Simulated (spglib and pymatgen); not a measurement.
Simulated powder pattern, Cu Kα, λ = 1.54184 Å (kinematic, ideal powder, no thermal factors, no anomalous dispersion; the 14 strongest lines at most, above 1 %, up to 2θ = 90°):

| 2θ (°) | I/Imax (%) |
|---|---|
| 26.73 | 16 |
| 30.11 | 13 |
| 35.64 | 14 |
| 35.67 | 11 |
| 37.73 | 21 |
| 38.92 | 100 |
| 39.16 | 61 |
| 39.30 | 12 |
| 40.17 | 9.6 |
| 40.37 | 16 |
| 43.48 | 12 |
| 49.33 | 37 |
| 53.85 | 21 |
| 76.02 | 15 |

Question: To which candidate does the pattern belong?
A. NdCo5P3, Pnma (No. 62), a = 11.7571 Å, b = 3.6949 Å, c = 10.3157 Å, α = β = γ = 90.00°
B. Nd5P12Ru19, P-62m (No. 189), a = b = 12.6269 Å, c = 4.0142 Å, α = β = 90.00°, γ = 120.00°
C. NdCoRu, Imma (No. 74), a = 5.1935 Å, b = 5.3051 Å, c = 7.7074 Å, α = β = γ = 90.00°
D. TbCo5P3, Pnma (No. 62), a = 11.7306 Å, b = 3.6538 Å, c = 10.2762 Å, α = β = γ = 90.00°

Answer: A, NdCo5P3, Pnma (No. 62), a = 11.7571 Å, b = 3.6949 Å, c = 10.3157 Å, α = β = γ = 90.00°

Other candidates: Nd5P12Ru19, DFT-relaxed, Materials Project mp-1202750; TbCo5P3, DFT-relaxed, Materials Project mp-1196894; NdCoRu, DFT-relaxed, Materials Project mp-1220183.

Coordinates from mp-1200320 of the Materials Project (computed, not measured). By spglib and pymatgen, symprec 0.01 Å.
